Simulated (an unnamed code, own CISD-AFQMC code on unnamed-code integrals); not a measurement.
F2Si, SMILES `F[Si]F` (excited triplet) (charge 0, multiplicity 3). This triplet is an excited state, 3.20 eV above the relaxed singlet at the level composite: frozen-core CCSD(T) with HF/cc-pVQZ and the correlation energy extrapolated as X^-3 from cc-pVTZ and cc-pVQZ, plus CCSDT(Q) minus CCSD(T) in cc-pVDZ // PBE0-D3(BJ)/def2-TZVP (unnamed code).

Z-matrix (Å, degrees):
```
Si
F 1 1.5975
F 1 1.5975 2 113.68
```
Charge 0, spin multiplicity 3.

Frozen-core energies in cc-pVDZ from the unnamed code at a geometry from PBE0-D3(BJ)/def2-TZVP; the HF reference has <S^2> = 2.00 and the T1 diagnostic is 0.017.

| level | energy (Ha) |
|---|---|
| HF | -487.80775 |
| MP2 | -488.23619 |
| CCSD | -488.24321 |
| CCSD(T) | -488.25069 |

Task: Estimate the energies of CCSDT, phaseless AFQMC, CISD trial (own CISD-AFQMC code on the unnamed code integrals; ±0.36 mHa) and CCSDT(Q), and give each level's difference from CCSDT(Q).

Result: 
```tsv
level	energy (Ha)	difference from CCSDT(Q) (mHa)
MP2	-488.23619	16.11
CCSD	-488.24321	9.09
CCSD(T)	-488.25069	1.61
CCSDT	-488.25129	1.01
phaseless AFQMC, CISD trial (own CISD-AFQMC code on the unnamed code integrals; ±0.36 mHa)	-488.25210	0.20
CCSDT(Q)	-488.25230	0.00
```
